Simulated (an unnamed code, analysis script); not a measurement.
Entries from a set of simulations; values are calculated unless marked as measured.

```xyz
2
Lattice="0.000 2.086 2.086 2.086 0.000 2.086 2.086 2.086 0.000" Properties=species:S:1:pos:R:3 pbc="T T T" subject="NiO: spin spirals and exchange" method="PBE, PAW set soft_2; spin spirals by the generalised Bloch theorem, no spin–orbit coupling (and 2 further levels or steps)" program="unnamed code and analysis script 1" settings_of_one_run="cutoff 420 eV, 16×16×16 k-mesh, Fermi-Dirac occupations, smearing width 0.05 eV, cone angle 90 °, wavevectors 14, starting moments 1.39 0 μB" notes="The fit misses by 0.66 % of the energy range, so the shells describe the path well, though few points can’t fix distant couplings. Without a U, semilocal functionals delocalise the d or f electrons of such compounds, which shrinks moments, overestimates superexchange, narrows or closes the gap and can change the order." lowest_point_of_the_path="q = (0.25, 0.25, 0.5), -177 meV a magnetic atom from q = 0" highest_point="36.6 meV a magnetic atom" j_of_the_nearest_shell="1.99 meV" mean_field_temperature="1162 K"
Ni    0.000    0.000    0.000
O     2.086    2.086    2.086
```

Measured cost of this study's runs, whether or not they are used above (unnamed code, NiO, 2 atoms, cutoff 420 eV), on shared hosts:

| run | level | k-mesh | hardware | runs | wall time |
| --- | --- | --- | --- | --- | --- |
| SCF | PBE, spin-polarised | 7×7×7 | 2 threads of Arm Neoverse V2 | 1 | 1.4 s |
| SCF, from a saved state | PBE, spin-polarised | 16×16×16 | 2 threads of Arm Neoverse V2 | 1 | 2.4 s |
| SCF, from a saved state | PBE, spin spiral | 16×16×16 | 1 thread of Arm Neoverse V2 | 14 | 11 s to 7.7 min each |

Each time is that of one step. Some steps read the files of earlier runs, which need not all be listed here.

[Logs and program files are shortened in this print: banners, set-up blocks, solver, clock and traceback lines can be left out without a mark of their own.]

[Logs are printed without paths, hosts, clocks, repeated set-up lines and the standing remarks that a program may print on its own settings, such as how far it seeks lower states.]

[Hosts, paths, dates, database ids (printed as entryN), source tags and the programs' standing remarks are cut or masked in the printed files.]
